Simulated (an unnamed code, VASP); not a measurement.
# SnGe2 in two plane-wave programs, part 2 of 2

Wanted: the spread between two codes on one cell, functional and k mesh. The cell is generated by rule, not measured, and may not be a known phase. The cell is taken from a series of runs on this material, whose earlier steps may have relaxed, scaled, displaced or heated it; both programs get it as it stands.

VASP 6.6.1 and the unnamed code.

So far. Step 2 (VASP: single point, PBEsol, pair 1): The run ends at a pressure of 0.02 GPa, with forces up to 0.17 eV/Å. Step 3 (unnamed code: single point, PBEsol, pair 1): The run ends at a pressure of 0.10 GPa, with forces up to 0.17 eV/Å.

## Step 5: VASP: single point, PBEsol, pair 2

Level of this step: PBEsol; plane waves and PAW (Sn_d, Ge_d); invented cell (VASP).

With cell and atoms fixed, the geometry can't cause a difference; cores, projectors, grids and the points listed under the comparison can.

Contents of INCAR:

```
SYSTEM = SnGe2
PREC = Accurate
ENCUT = 500
EDIFF = 1E-06
NELM = 120
ISMEAR = 1
SIGMA = 0.2
LREAL = .FALSE.
ALGO = Normal
GGA = PS
NBANDS = 104
LORBIT = 11
LWAVE = .FALSE.
LCHARG = .FALSE.
ISIF = 2
LASPH = .TRUE.
GGA_COMPAT = .FALSE.
KPAR = 2
```

Contents of POSCAR:

```
SnGe2
1.0
    5.9457589544      5.9457589544      0.0000000000
    5.9457589544      0.0000000000      5.9457589544
    5.9457589544      0.0000000000     -5.9457589544
Sn Ge
4 8
Direct
    0.0023366522      0.4988316739      0.5011683261
    0.9976633478      0.0011683261      0.9988316739
    0.4976633478      0.2511683261      0.7488316739
    0.5023366522      0.7488316739      0.2511683261
    0.2549312020      0.1192466820      0.8807533180
    0.2450687980      0.6307533180      0.3692466820
    0.7483557680      0.1258221160      0.8741778840
    0.7516442320      0.6241778840      0.3758221160
    0.2549312020      0.6258221160      0.8807533180
    0.2450687980      0.1241778840      0.3692466820
    0.7615066360      0.1192466820      0.3741778840
    0.7384933640      0.6307533180      0.8758221160
```

Contents of KPOINTS:

```
Automatic mesh
0
Gamma
6 6 6
0 0 0
```

PAW data sets: Sn_d and Ge_d (PBE family, release 64).

Command:

```console
$ mpirun -np 2 vasp_std
```

Numbers of over 12 decimals in the logs are rounded to 6 here.

What it wrote:

```text
[banner, memory and clock lines left out]
running    2 mpi-ranks, on    1 nodes
[...]
[... a notice as in an earlier step ...]

 LDA part: xc-table for (Slater+PW92), standard interpolation
 POSCAR, INCAR and KPOINTS ok, starting setup
[...]
entering main loop
       N       E                     dE             d eps       ncg     rms          rms(c)
DAV:   1     0.219873991648E+04    0.21987E+04   -0.75436E+04  8328   0.332E+03
DAV:   2     0.491084162392E+03   -0.17077E+04   -0.16378E+04  6656   0.104E+03
DAV:   3     0.140630479664E+02   -0.47702E+03   -0.46286E+03  6936   0.284E+02
DAV:   4    -0.405465579606E+02   -0.54610E+02   -0.52887E+02  7552   0.105E+02
[...]
DAV:  11    -0.426092007593E+02   -0.16368E-04   -0.85073E-05  8616   0.702E-02    0.122E-02
DAV:  12    -0.426092048161E+02   -0.40568E-05   -0.15590E-05  8688   0.198E-02    0.498E-03
DAV:  13    -0.426092049879E+02   -0.17176E-06   -0.85370E-07  4112   0.923E-03
   1 F= -.42609205E+02 E0= -.42604696E+02  d E =-.135267E-01
```

Hardware: 2 MPI ranks of Intel Xeon 6975P-C (Granite Rapids), shared host.

From OUTCAR (step 5):

```text
  Total       -0.1968175     -0.1968175     -0.1968175      0.0066272     -0.0066272     -0.0066272
  in kB       -0.7501057     -0.7501057     -0.7501057      0.0252574     -0.0252574     -0.0252574
  external PRESSURE =      -0.7501057 kB  Pullay stress =       0.0000000 kB

 POSITION                                       TOTAL-FORCE (eV/Angst)
 -----------------------------------------------------------------------------------
      5.95965      0.01389     -0.01389         0.091658      0.091658     -0.091658
     11.87762      5.93187     -5.93187        -0.081024     -0.081024      0.081024
      8.90475      2.95899     -2.95899        -0.091658     -0.091658      0.091658
      8.93253      2.98677      2.95899         0.081024      0.081024     -0.081024
      7.46152      1.51576     -4.52773         0.120793      0.120793     -0.288958
      7.40288      1.45712      1.55486        -0.120793     -0.120793      0.288958
     10.39530      4.44954     -4.44954        -0.046352     -0.046352      0.046352
     10.41485      4.46910      1.47666         0.046352      0.046352     -0.046352
     10.47349      1.51576     -1.51576         0.288958      0.120793     -0.120793
      4.39090      1.45712     -1.45712        -0.288958     -0.120793      0.120793
      7.46152      4.52773     -1.51576         0.120793      0.288958     -0.120793
     13.34864      4.39090     -1.45712        -0.120793     -0.288958      0.120793
 -----------------------------------------------------------------------------------
    total drift:                               -0.000000      0.000000     -0.000000

  FREE ENERGIE OF THE ION-ELECTRON SYSTEM (eV)
  ---------------------------------------------------
  free  energy   TOTEN  =       -42.6092049879 eV

  energy  without entropy=      -42.5956783332  energy(sigma->0) =      -42.60469610

[... 2 parts as in an earlier step ...]

[... 1 further part left out ...]
[key lines of the parts left out:]
E-fermi :   2.7116
```

The run ends at a pressure of -0.08 GPa, with forces up to 0.34 eV/Å.

## Step 6: unnamed code: single point, PBEsol, pair 2

The same cell, functional, mesh and smearing now go to the unnamed code, which takes its cutoff from its data sets.

The cell is taken from a series of runs on this material, whose earlier steps may have relaxed, scaled, displaced or heated it; both programs get it as it stands.

Contents of input.yaml:

```yaml
crystal:
  lattice:
    - [5.9457589544, 5.9457589544, 0.0]
    - [5.9457589544, 0.0, 5.9457589544]
    - [5.9457589544, 0.0, -5.9457589544]
  atoms:
    - { symbol: Sn, position: [0.0023366522, 0.4988316739, 0.5011683261] }
    - { symbol: Sn, position: [-0.0023366522, 0.0011683261, 0.9988316739] }
    - { symbol: Sn, position: [0.4976633478, 0.2511683261, 0.7488316739] }
    - { symbol: Sn, position: [0.5023366522, 0.7488316739, 0.2511683261] }
    - { symbol: Ge, position: [0.254931202, 0.119246682, 0.880753318] }
    - { symbol: Ge, position: [0.245068798, 0.630753318, 0.369246682] }
    - { symbol: Ge, position: [0.748355768, 0.125822116, 0.874177884] }
    - { symbol: Ge, position: [0.751644232, 0.624177884, 0.375822116] }
    - { symbol: Ge, position: [0.254931202, 0.625822116, 0.880753318] }
    - { symbol: Ge, position: [0.245068798, 0.124177884, 0.369246682] }
    - { symbol: Ge, position: [0.761506636, 0.119246682, 0.374177884] }
    - { symbol: Ge, position: [0.738493364, 0.630753318, 0.875822116] }
kpoints:
  mp_grid: { grid: [6, 6, 6] }
hamiltonian:
  xc: pbesol
scf:
  occupations: { method: methfessel_paxton, width: 0.2 }
output:
  forces: true
  stress: true
  eigenvalues: true
```

Command:

```console
$ dft run input.yaml --threads 8 --pin off --max-ram 14336MiB --backend cpu --events-out ev --progress --plain --runs-dir out
```

What it wrote:

```text
[...]
Crystal: 12 atoms, lattice volume = 420.390 Å³
Basis set: ecut = 420 eV, 8099 PW (Γ), exchange–correlation on 120×120×120 points (8 copies of the dense FFT grid, shifted against one another)
Bands: 101, of which v1, the nominal top of the filled ones, is band 84 counted from 1 (83 counted from 0)
Symmetry: 12 space group operations
[...]
k-points: 32 of 216
[...]
k-point 0: bands = [... 80 lower, 4.7724, 4.7752, 4.7752, 5.6300, 5.6300, 5.6325, 6.3825, 6.3825, ... 13 higher]
  k-point 1: bands = [... 80 lower, 4.6743, 4.6746, 4.9825, 5.3026, 5.3066, 5.6832, 5.9508, 6.2048, ... 13 higher]
  k-point 2: bands = [... 80 lower, 4.3863, 4.4103, 4.9090, 5.0146, 5.0163, 5.0836, 5.6537, 5.6602, ... 13 higher]
  k-point 31: bands = [... 80 lower, 4.0258, 4.0258, 4.7207, 4.7928, 5.0129, 5.0129, 5.3233, 5.3233, ... 13 higher]
[key lines of the parts left out:]
SCF converged after 7 iterations
Free energy (F): -57813.173201 eV
Fermi energy:    4.973458 eV
P = ⅓ Tr σ = 0.0190 GPa (0.190 kbar)
```

The job ended after 19 s (8 threads of Arm Neoverse N1, shared host; peak memory 2.5 GiB).

The run ends at a pressure of 0.02 GPa, with forces up to 0.34 eV/Å.

## Step 7: Differences

The two programs side by side:

```tsv
quantity	unnamed code	VASP	difference
pressure (GPa)	0.02	-0.08	+0.09
```

Forces on 9 of the 12 atoms, those with the largest forces and the largest differences (eV/Å; atoms numbered as in POSCAR):

```tsv
atom	unnamed code x, y, z	VASP x, y, z
Sn1	0.092, 0.092, -0.092	0.092, 0.092, -0.092
Ge5	0.121, 0.121, -0.289	0.121, 0.121, -0.289
Ge6	-0.121, -0.121, 0.289	-0.121, -0.121, 0.289
Ge7	-0.048, -0.048, 0.048	-0.046, -0.046, 0.046
Ge8	0.048, 0.048, -0.048	0.046, 0.046, -0.046
Ge9	0.289, 0.121, -0.121	0.289, 0.121, -0.121
Ge10	-0.289, -0.121, 0.121	-0.289, -0.121, 0.121
Ge11	0.121, 0.289, -0.121	0.121, 0.289, -0.121
Ge12	-0.121, -0.289, 0.121	-0.121, -0.289, 0.121
```

The forces differ by 0.6 meV/Å r.m.s., which is 0.4 % of the r.m.s. force of 0.147 eV/Å (both taken over all components).

## Step 8: VASP: single point, PBEsol, pair 3

With cell and atoms fixed, the geometry can't cause a difference; cores, projectors, grids and the points listed under the comparison can.

INCAR is that of step 5.

Contents of POSCAR:

```
SnGe2
1.0
    5.9457589544      5.9457589544      0.0000000000
    5.9457589544      0.0000000000      5.9457589544
    5.9457589544      0.0000000000     -5.9457589544
Sn Ge
4 8
Direct
    0.0040891412      0.4979554293      0.5020445707
    0.9959108586      0.0020445707      0.9979554293
    0.4959108586      0.2520445707      0.7479554293
    0.5040891412      0.7479554293      0.2520445707
    0.2586296035      0.1149316935      0.8850683065
    0.2413703963      0.6350683065      0.3649316935
    0.7471225940      0.1264387030      0.8735612970
    0.7528774058      0.6235612970      0.3764387030
    0.2586296035      0.6264387030      0.8850683065
    0.2413703963      0.1235612970      0.3649316935
    0.7701366130      0.1149316935      0.3735612970
    0.7298633868      0.6350683065      0.8764387030
```

KPOINTS is that of step 5.

Command:

```console
$ mpirun -np 2 vasp_std
```

What it wrote:

```text
[... set-up lines as in an earlier step ...]
 entering main loop
       N       E                     dE             d eps       ncg     rms          rms(c)
DAV:   1     0.219238229359E+04    0.21924E+04   -0.75516E+04  8400   0.332E+03
DAV:   2     0.489718647112E+03   -0.17027E+04   -0.16323E+04  6656   0.104E+03
DAV:   3     0.134640043943E+02   -0.47625E+03   -0.46249E+03  6888   0.284E+02
DAV:   4    -0.407407848513E+02   -0.54205E+02   -0.52566E+02  7592   0.105E+02
[...]
DAV:  11    -0.427929694769E+02   -0.18239E-04   -0.10368E-04  8704   0.600E-02    0.128E-02
DAV:  12    -0.427929718884E+02   -0.24115E-05   -0.14497E-05  7456   0.380E-02    0.507E-03
DAV:  13    -0.427929726109E+02   -0.72243E-06   -0.28702E-06  5256   0.147E-02
   1 F= -.42792973E+02 E0= -.42786926E+02  d E =-.181393E-01
```

Hardware: 2 MPI ranks of Intel Xeon 6975P-C (Granite Rapids), shared host.

From OUTCAR (step 8):

```text
  Total       -0.7019784     -0.7019784     -0.7019784      0.0166860     -0.0166860     -0.0166860
  in kB       -2.6753614     -2.6753614     -2.6753614      0.0635933     -0.0635933     -0.0635933
  external PRESSURE =      -2.6753614 kB  Pullay stress =       0.0000000 kB

 POSITION                                       TOTAL-FORCE (eV/Angst)
 -----------------------------------------------------------------------------------
      5.97007      0.02431     -0.02431         0.163578      0.163578     -0.163578
     11.86720      5.92145     -5.92145        -0.135871     -0.135871      0.135871
      8.89433      2.94857     -2.94857        -0.163578     -0.163578      0.163578
      8.94295      2.99719      2.94857         0.135871      0.135871     -0.135871
      7.48351      1.53775     -4.57905         0.213116      0.213116     -0.503999
      7.38089      1.43513      1.60617        -0.213116     -0.213116      0.503999
     10.38797      4.44221     -4.44221        -0.075791     -0.075791      0.075791
     10.42219      4.47643      1.46933         0.075791      0.075791     -0.075791
     10.52481      1.53775     -1.53775         0.503999      0.213116     -0.213116
      4.33959      1.43513     -1.43513        -0.503999     -0.213116      0.213116
      7.48351      4.57905     -1.53775         0.213116      0.503999     -0.213116
     13.32665      4.33959     -1.43513        -0.213116     -0.503999      0.213116
 -----------------------------------------------------------------------------------
    total drift:                                0.000001      0.000001      0.000004

  FREE ENERGIE OF THE ION-ELECTRON SYSTEM (eV)
  ---------------------------------------------------
  free  energy   TOTEN  =       -42.7929726109 eV

  energy  without entropy=      -42.7748333441  energy(sigma->0) =      -42.78692619

[... 2 parts as in an earlier step ...]

[... 1 further part left out ...]
[key lines of the parts left out:]
E-fermi :   2.7001
```

The run ends at a pressure of -0.27 GPa, with forces up to 0.59 eV/Å.

## Step 9: unnamed code: single point, PBEsol, pair 3

The same cell, functional, mesh and smearing now go to the unnamed code, which takes its cutoff from its data sets.

The cell is taken from a series of runs on this material, whose earlier steps may have relaxed, scaled, displaced or heated it; both programs get it as it stands.

Contents of input.yaml:

```yaml
crystal:
  lattice:
    - [5.9457589544, 5.9457589544, 0.0]
    - [5.9457589544, 0.0, 5.9457589544]
    - [5.9457589544, 0.0, -5.9457589544]
  atoms:
    - { symbol: Sn, position: [0.0040891413, 0.4979554293, 0.5020445707] }
    - { symbol: Sn, position: [-0.0040891413, 0.0020445707, 0.9979554293] }
    - { symbol: Sn, position: [0.4959108587, 0.2520445707, 0.7479554293] }
    - { symbol: Sn, position: [0.5040891413, 0.7479554293, 0.2520445707] }
    - { symbol: Ge, position: [0.2586296036, 0.1149316935, 0.8850683065] }
    - { symbol: Ge, position: [0.2413703964, 0.6350683065, 0.3649316935] }
    - { symbol: Ge, position: [0.7471225941, 0.126438703, 0.873561297] }
    - { symbol: Ge, position: [0.7528774059, 0.623561297, 0.376438703] }
    - { symbol: Ge, position: [0.2586296036, 0.626438703, 0.8850683065] }
    - { symbol: Ge, position: [0.2413703964, 0.123561297, 0.3649316935] }
    - { symbol: Ge, position: [0.7701366131, 0.1149316935, 0.373561297] }
    - { symbol: Ge, position: [0.7298633869, 0.6350683065, 0.876438703] }
kpoints:
  mp_grid: { grid: [6, 6, 6] }
hamiltonian:
  xc: pbesol
scf:
  occupations: { method: methfessel_paxton, width: 0.2 }
output:
  forces: true
  stress: true
  eigenvalues: true
  write_density: true
  write_potential: true
  elf: true
  volumetric_format: npy
```

Command:

```console
$ dft run input.yaml --threads 8 --pin off --max-ram 14336MiB --backend cpu --events-out ev --progress --plain --runs-dir out
```

What it wrote:

```text
[...]
Crystal: 12 atoms, lattice volume = 420.390 Å³
Basis set: ecut = 420 eV, 8099 PW (Γ), exchange–correlation on 120×120×120 points (8 copies of the dense FFT grid, shifted against one another)
Bands: 101, of which v1, the nominal top of the filled ones, is band 84 counted from 1 (83 counted from 0)
Symmetry: 12 space group operations
[...]
k-points: 32 of 216
[...]
k-point 0: bands = [... 80 lower, 4.7798, 4.7878, 4.7878, 5.6207, 5.6207, 5.6271, 6.3347, 6.3347, ... 13 higher]
  k-point 1: bands = [... 80 lower, 4.6852, 4.6861, 4.9938, 5.2870, 5.2994, 5.6701, 5.9293, 6.2041, ... 13 higher]
  k-point 2: bands = [... 80 lower, 4.3945, 4.4568, 4.9033, 4.9823, 4.9976, 5.1146, 5.6547, 5.6671, ... 13 higher]
  k-point 31: bands = [... 80 lower, 4.0491, 4.0491, 4.7176, 4.8273, 4.8937, 4.8937, 5.4267, 5.4267, ... 13 higher]
[key lines of the parts left out:]
SCF converged after 7 iterations
Free energy (F): -57813.357179 eV
Fermi energy:    4.961945 eV
P = ⅓ Tr σ = -0.1777 GPa (-1.777 kbar)
```

The job ended after 28 s (8 threads of Arm Neoverse N1, shared host; peak memory 2.5 GiB).

The run ends at a pressure of -0.18 GPa, with forces up to 0.59 eV/Å.

## Step 10: Comparison

Compared:

```tsv
quantity	unnamed code	VASP	difference
pressure (GPa)	-0.18	-0.27	+0.09
```

Forces on 10 of the 12 atoms, those with the largest forces and the largest differences (eV/Å; atoms numbered as in POSCAR):

```tsv
atom	unnamed code x, y, z	VASP x, y, z
Sn1	0.164, 0.164, -0.164	0.164, 0.164, -0.164
Sn4	0.135, 0.135, -0.135	0.136, 0.136, -0.136
Ge5	0.213, 0.213, -0.505	0.213, 0.213, -0.504
Ge6	-0.213, -0.213, 0.505	-0.213, -0.213, 0.504
Ge7	-0.077, -0.077, 0.077	-0.076, -0.076, 0.076
Ge8	0.077, 0.077, -0.077	0.076, 0.076, -0.076
Ge9	0.505, 0.213, -0.213	0.504, 0.213, -0.213
Ge10	-0.505, -0.213, 0.213	-0.504, -0.213, 0.213
Ge11	0.213, 0.505, -0.213	0.213, 0.504, -0.213
Ge12	-0.213, -0.505, 0.213	-0.213, -0.504, 0.213
```

The forces differ by 0.6 meV/Å r.m.s., which is 0.2 % of the r.m.s. force of 0.257 eV/Å (both taken over all components).

## Step 11: Outcome

* r.m.s. force difference (single point, PBEsol, pair 1): 0.39 meV/Å
* r.m.s. force difference (single point, PBEsol, pair 2): 0.55 meV/Å
* r.m.s. force difference (single point, PBEsol, pair 3): 0.24 % of the r.m.s. force

In words: The r.m.s. force difference is 0.24 % of the r.m.s. force (single point, PBEsol, pair 3), within the 3 % picked in this series as the mark of a large difference. 1 further pair of this series is not shown here. How closely two codes agree says nothing of how well the functional describes the real material.

[Lines on the potential files, build, host, timing and source positions are cut from VASP's logs without a mark.]

[Logs are printed without paths, hosts, clocks, repeated set-up lines and the standing remarks that a program may print on its own settings, such as how far it seeks lower states.]

[Hosts, paths, dates, database ids (printed as entryN), source tags and the programs' standing remarks are cut or masked in the printed files.]

[VASP runs that did not converge can be left out without a line of their own.]
